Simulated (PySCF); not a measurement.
Gas-phase reaction: ZnCl₂ + 2 H ⇌ ZnH₂ + Cl₂

Method: PySCF energies plus ideal-gas RRHO corrections (1 bar). † marks an energy on the PBE0/def2-TZVP geometry and frequencies; other levels use their own. MP2 and CCSD(T) freeze the core. 6-31G* has spherical d functions here. Open shells (unrestricted): H (multiplicity 2); the rest are closed-shell singlets. Zn: all electrons, no relativistic terms. ZnH₂: computed as isolated molecules; such fragments, hydroxides, amides, oligomers or adducts are transient or little studied in the gas. MP2 isn't extrapolated to the basis-set limit; its ΔH°(298 K) is 58.9 kJ in def2-SVP and 17.6 kJ in def2-TZVPP. CCSD(T) isn't extrapolated to the basis-set limit; its ΔH°(298 K) is 14.8 kJ in def2-SVP and -18.6 kJ in def2-TZVPP. The harmonic model lacks anharmonicity and excited electronic states, which grow with temperature; levels with a mode under 35 cm⁻¹ are left out. Soft modes under 120 cm⁻¹ make the harmonic entropy rough for ZnCl₂.

| level | ΔE electronic, kJ | ΔH°(298 K), kJ | ΔS°(298 K), J/K | ΔG°(1600 K), kJ |
|---|---|---|---|---|
| BLYP/def2-TZVP† | -76 | -56 | -82 | 104 |
| CCSD(T)/def2-TZVPP† | -38 | -19 | -82 | 142 |
| HF/6-31G* | 152 | 170 | -84 | 332 |
| HF/def2-TZVP† | 105 | 124 | -82 | 285 |
| MP2/def2-TZVPP† | -2 | 18 | -82 | 178 |
| PBE/def2-SVP | -28 | -10 | -83 | 150 |
| PBE0/def2-SVP† | -1 | 18 | -82 | 179 |
| PBE0/def2-TZVP | -27 | -8 | -82 | 153 |
| LDA/def2-TZVP† | -88 | -68 | -82 | 92 |
| ωB97M-V/def2-TZVP† | -44 | -24 | -82 | 136 |
| ωB97X-V/def2-TZVP† | -34 | -14 | -82 | 146 |
ΔH° is lowest at LDA/def2-TZVP† and highest at HF/6-31G*. No reference value is set beside these.
